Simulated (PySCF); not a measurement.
Gas-phase reaction: AlH3 + C3H6 (cyclic) → Al(CH3)3

Energies from PySCF, thermal terms from the rigid-rotor harmonic-oscillator model, ideal gas at 1 bar. † marks an energy on the PBE0/def2-TZVP geometry and frequencies; other levels use their own. CCSD(T) freezes the core. 6-31G* has spherical d functions here. All species are closed-shell singlets. B3LYP is the form with VWN-RPA correlation. Methyl groups turn as free rotors in Al(CH3)3. AlH3: computed as isolated molecules; such fragments, hydroxides, amides, oligomers or adducts are transient or little studied in the gas. CCSD(T) isn't extrapolated to the basis-set limit. The harmonic model lacks anharmonicity and excited electronic states, which grow with temperature; levels with a mode under 35 cm⁻¹ are left out.

ΔH° and ΔS° at 298 K: B3LYP/def2-TZVP† -231 kJ, -96 J/K; CCSD(T)/def2-SVP† -207 kJ, -96 J/K; HF/6-31G* -194 kJ, -98 J/K; M06-2X/def2-TZVP† -248 kJ, -96 J/K.

Task: With the heat capacities included, give log10 K (1 bar) at 500, 1000, 1400, 1600, 2500 K from B3LYP/def2-TZVP†, CCSD(T)/def2-SVP†, HF/6-31G*, M06-2X/def2-TZVP†.

Result: 
```csv
T (K),B3LYP/def2-TZVP†,CCSD(T)/def2-SVP†,HF/6-31G*,M06-2X/def2-TZVP†
500,19.2,16.7,15.2,21.0
1000,7.2,6.0,5.2,8.1
1400,3.8,3.0,2.3,4.5
1600,2.8,2.0,1.4,3.3
2500,0.1,-0.4,-0.8,0.4
```
